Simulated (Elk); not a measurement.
Elk run on Ba2Hg (P1, 3 atoms in the cell): self-consistent single point

Level of theory: Elk 10.2.4 with PBEsol, all-electron FP-LAPW, Elk's shipped species files, APW+lo basis with extra local orbitals.

Input as run:

```
tasks
  0

xctype
  22

tforce
  .true.

rgkmax
  8.0

gmaxvr
  18.0

lmaxapw
  10

lmaxo
  8

nxlo
  2

lorbcnd
  .true.

lradstp
  2

nrmtscf
  2.0

lmaxi
  4

stype
  3

swidth
  0.00367493

avec
   -3.9950511028    3.9950511028   14.5139470139
    3.9950511028   -3.9950511028   14.5139470139
    3.9950511028    3.9950511028  -14.5139470139

sppath
  'species/'

atoms
  2   : nspecies
  'Ba.in'   : spfname
  2   : natoms; atposl, bfcmt below
  0.3661980000  0.3723550000  -0.0007310000    0.0 0.0 0.0
  0.6273220000  0.6333820000  -0.0002330000    0.0 0.0 0.0
  'Hg.in'   : spfname
  1   : natoms; atposl, bfcmt below
  0.0064800000  -0.0057380000  0.0009640000    0.0 0.0 0.0

ngridk
  4 4 6
```

Output, abridged:

```
│ Elk code version 10.2.4 │

All units are atomic (Hartree, Bohr, etc.)

│ Ground-state run starting from atomic densities │

Lattice vectors :
  -3.995051103       3.995051103       14.51394701
   3.995051103      -3.995051103       14.51394701
   3.995051103       3.995051103      -14.51394701

Unit cell volume      :    926.5955338
Brillouin zone volume :   0.2677006357

Muffin-tin inner radius fraction :   0.1000000000E-01

Nuclei treated as point charges

Species :    1 (Ba)
 parameters loaded from : Ba.in
 name : barium
 nuclear charge    :   -56.00000000
 electronic charge :    56.00000000
 atomic mass :    250331.8069
 muffin-tin radius :    2.800000000
 number of radial points in muffin-tin :   1399
 atomic positions (lattice), magnetic fields (Cartesian) :
   1 :   0.35971800  0.37809300  0.99830500    0.00000000  0.00000000  0.00000000
   2 :   0.62084200  0.63912000  0.99880300    0.00000000  0.00000000  0.00000000

Species :    2 (Hg)
 parameters loaded from : Hg.in
 name : mercury
 nuclear charge    :   -80.00000000
 electronic charge :    80.00000000
 atomic mass :    365653.2012
 muffin-tin radius :    2.800000000
 number of radial points in muffin-tin :   1399
 atomic positions (lattice), magnetic fields (Cartesian) :
   1 :   0.00000000  0.00000000  0.00000000    0.00000000  0.00000000  0.00000000

Total number of atoms per unit cell :    3

Spin treatment :
 spin-unpolarised

Number of Bravais lattice symmetries :   16
Number of crystal symmetries         :    1
Crystal has no inversion symmetry
Complex Hermitian eigensolver will be used

k-point grid :      4     4     6
k-point offset :    0.000000000       0.000000000       0.000000000
k-point set is reduced with full crystal symmetry group
Total number of k-points :       96

Muffin-tin radius times maximum |G+k| :    8.000000000
 using average radius
Maximum |G+k| for APW functions       :    2.857142857
   [... lines left out ...]
Maximum |G| for potential and density :    18.00000000
 potential will be trimmed for |G| > 2 gkmax
Constant for pseudocharge density :   13
Radial integration step length :    2

G-vector grid sizes :     90    90    90
Number of G-vectors :    91191

Maximum angular momentum used for
 APW functions                      :   10
 outer part of muffin-tin           :    8
 inner part of muffin-tin           :    4

Total nuclear charge    :   -192.0000000
Total core charge       :    134.0000000
Total valence charge    :    58.00000000
Total excess charge     :    0.000000000
Total electronic charge :    192.0000000

Effective Wigner radius, rₛ :    1.048335087

Number of empty states         :   12
Total number of valence states :   41
Total number of core states    :  134

Conduction state local-orbitals added automatically
Total number of local-orbitals :  344

Exchange-correlation functional :     22     0     0
 PBEsol, Phys. Rev. Lett. 100, 136406 (2008)
 gradient requirement :    1
 generalised gradient approximation (GGA)

Smearing type :    3
 Fermi-Dirac
Smearing width :   0.3674930000E-02
Effective electronic temperature (K) :    1160.451112

Mixing type :    3
 Broyden mixing, J. Phys. A: Math. Gen. 17, L317 (1984)

Kohn-Sham potential initialised from atomic data
│ Self-consistent loop started │
│ Loop number : 1 │
 total energy                :     -35931.0394139
│ Loop number : 2 │
 total energy                :     -35931.2957782
RMS change in Kohn-Sham potential (target) :   0.1098427677     (  0.1000000000E-05)
Absolute change in total energy (target)   :   0.2563643058     (  0.1000000000E-03)
│ Loop number : 3 │
 total energy                :     -35931.8986499
RMS change in Kohn-Sham potential (target) :   0.1007995734     (  0.1000000000E-05)
Absolute change in total energy (target)   :   0.6669627783     (  0.1000000000E-03)
│ Loop number : 4 │
 total energy                :     -35929.8332439
RMS change in Kohn-Sham potential (target) :   0.9183553040E-01 (  0.1000000000E-05)
Absolute change in total energy (target)   :    1.898665255     (  0.1000000000E-03)
│ Loop number : 5 │
 total energy                :     -35931.4346126
RMS change in Kohn-Sham potential (target) :   0.4925874736E-01 (  0.1000000000E-05)
Absolute change in total energy (target)   :    1.126702359     (  0.1000000000E-03)
   [... lines left out ...]
Absolute change in total energy (target)   :   0.1387952635E-01 (  0.1000000000E-03)
│ Loop number : 13 │
 total energy                :     -35928.8855201
RMS change in Kohn-Sham potential (target) :   0.2043793267E-05 (  0.1000000000E-05)
Absolute change in total energy (target)   :   0.7241920641E-02 (  0.1000000000E-03)
│ Loop number : 14 │
 total energy                :     -35928.8856521
RMS change in Kohn-Sham potential (target) :   0.9803668896E-06 (  0.1000000000E-05)
Absolute change in total energy (target)   :   0.1678518915E-02 (  0.1000000000E-03)
│ Loop number : 15 │
 total energy                :     -35928.8858636
RMS change in Kohn-Sham potential (target) :   0.2526581566E-06 (  0.1000000000E-05)
Absolute change in total energy (target)   :   0.2081230268E-03 (  0.1000000000E-03)
│ Loop number : 16 │
 total energy                :     -35928.8858278
RMS change in Kohn-Sham potential (target) :   0.7464491534E-07 (  0.1000000000E-05)
Absolute change in total energy (target)   :   0.8786829130E-04 (  0.1000000000E-03)
Convergence targets achieved

│ Loop number : 17 │

Energies :
 Fermi                       :     0.197062108530
 sum of eigenvalues          :     -22140.7771227
 electron kinetic            :      40049.2590286
 core electron kinetic       :      39312.5420919
 Coulomb                     :     -75219.6076391
 Coulomb potential           :     -61191.6106579
 nuclear-nuclear             :     -2123.70803467
 electron-nuclear            :     -85000.1885509
 Hartree                     :      11904.2889465
 Madelung                    :     -44623.8023101
 xc potential                :     -998.425493364
 exchange                    :     -746.169313273
 correlation                 :     -12.3646340041
 electron entropic           :    -0.328294306848E-02
 total energy                :     -35928.8858407

Density of states at Fermi energy :    71.77414227
 (states/Hartree/unit cell)

Estimated indirect band gap :   0.2317895773E-02
 from k-point     57 to k-point     32
Estimated direct band gap   :   0.8775585771E-02
 at k-point     33

Charges :
 core                        :    134.0000000
 valence                     :    58.00000000
 interstitial                :    5.760268662
 muffin-tins (core leakage)
  species :    1 (Ba)
   atom    1                 :    53.65456980     (  0.5342207466E-05)
   atom    2                 :    53.65419507     (  0.5342060653E-05)
  species :    2 (Hg)
   atom    1                 :    78.93096646     (  0.7053447534E-04)
 total in muffin-tins        :    186.2397313
 total calculated charge     :    191.9999109
 total charge                :    192.0000000
 error                       :   0.8914962797E-04

│ Self-consistent loop stopped │

Forces :
 species :    1 (Ba)
  atom :    1
   Hellmann-Feynman          :    -0.00826508    0.00342732   -0.17153922
   IBS                       :     0.00766756   -0.00293921    0.17615484
   total force               :    -0.00059752    0.00048811    0.00461562
   total magnitude           :     0.00467966
  atom :    2
   Hellmann-Feynman          :    -0.00246872    0.00906166    0.17093291
   IBS                       :     0.00207550   -0.00839511   -0.17561607
   total force               :    -0.00039322    0.00066655   -0.00468317
   total magnitude           :     0.00474668
 species :    2 (Hg)
  atom :    1
   Hellmann-Feynman          :     0.00648171   -0.00741937    0.00058485
   IBS                       :    -0.00549097    0.00626471   -0.00051730
   total force               :     0.00099074   -0.00115466    0.00006755
   total magnitude           :     0.00152295
```

The run converged in 17 iterations. The count includes the last loop, which Elk runs after its targets are met.

The starting cell comes from a database of computed structures (which also holds hypothetical and non-ambient phases and stackings), without a prior relaxation at this level. Its atoms were displaced at random from the sites of space group no. 139. Spin-orbit coupling is off. Values depend on the basis (sphere radii, cutoffs, local orbitals), which need not be converged. The log's line on a gap gives a spacing of levels on this mesh, which the program prints for metals too.

Cost on one core of a shared machine: roughly 10 min.
